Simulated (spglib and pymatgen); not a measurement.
# Cr₃PC structure problem

Space group Cmcm (No. 63); a = 2.9734 Å, b = 9.8009 Å, c = 7.2582 Å, α = β = γ = 90.00°

```
atom  site  symmetry       x       y       z
----  ----  --------  ------  ------  ------
Cr      8f       m..  0.0000  0.6295  0.0555
Cr      4c       m2m  0.0000  0.0599  0.7500
P       4c       m2m  0.0000  0.2566  0.2500
C       4a     2/m..  0.0000  0.0000  0.0000
```

**Question.** Which reflections appear in the electron diffraction pattern down [011]?

**Answer.** one of each Friedel pair, out to 0.96 1/Å (kinematic intensities, thin crystal, no double diffraction; above 0.5 % of the strongest):

```
hkl     g (1/Å)  d (Å)  I (%)
------  -------  -----  -----
0 2 -2    0.343  2.916    3.9
1 3 -3    0.615  1.627    1.7
1 -3 3    0.615  1.627    1.7
200       0.673  1.487    100
0 4 -4    0.686  1.458    3.3
1 5 -5    0.921  1.086    4.4
1 -5 5    0.921  1.086    4.4
2 4 -4    0.961  1.041    1.0
2 -4 4    0.961  1.041    1.0
```

Coordinates from mp-1078492 of the Materials Project (computed, not measured). Analysis: spglib and pymatgen, 0.01 Å.
